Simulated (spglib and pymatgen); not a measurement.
The cell below is in an arbitrary setting: basis, origin, orientation and order of atoms are not standard.

```yaml
crystal:
  lattice:
    - [-3.00126, 0.00000, 0.00000]
    - [0.00000, 0.00000, -4.15055]
    - [1.50063, -8.11396, 4.15055]
  atoms:
    - { symbol: N, position: [0.97618, 0.06629, 0.69380] }
    - { symbol: N, position: [0.57712, 0.76817, 0.89568] }
    - { symbol: Ti, position: [0.56543, 0.24479, 0.87230] }
    - { symbol: Ti, position: [0.16505, 0.94403, 0.07154] }
    - { symbol: Ti, position: [0.98787, 0.58967, 0.71718] }
    - { symbol: Ti, position: [0.38825, 0.89043, 0.51794] }
    - { symbol: Zn, position: [0.81702, 0.24797, 0.37548] }
    - { symbol: Zn, position: [0.73628, 0.58649, 0.21400] }
```

Task: Reduce this cell to its standard setting and name the space group.

Result: Orthorhombic, point group mmm, Pearson symbol oS16; the primitive cell holds 8 atoms. Sites, in one of the equivalent choices of origin:

Space group Cmcm (No. 63); a = 3.0013 Å, b = 16.2279 Å, c = 4.1505 Å, α = β = γ = 90.00°

```
atom  site  symmetry       x       y       z
----  ----  --------  ------  ------  ------
Ti      4c       m2m  0.0000  0.2112  0.2500
Ti      4c       m2m  0.0000  0.3884  0.2500
Zn      4c       m2m  0.0000  0.0404  0.2500
N       4c       m2m  0.0000  0.1995  0.7500
```

Coordinates from mp-1014227 of the Materials Project (computed, not measured). (spglib and pymatgen; tolerance 0.01 Å.)
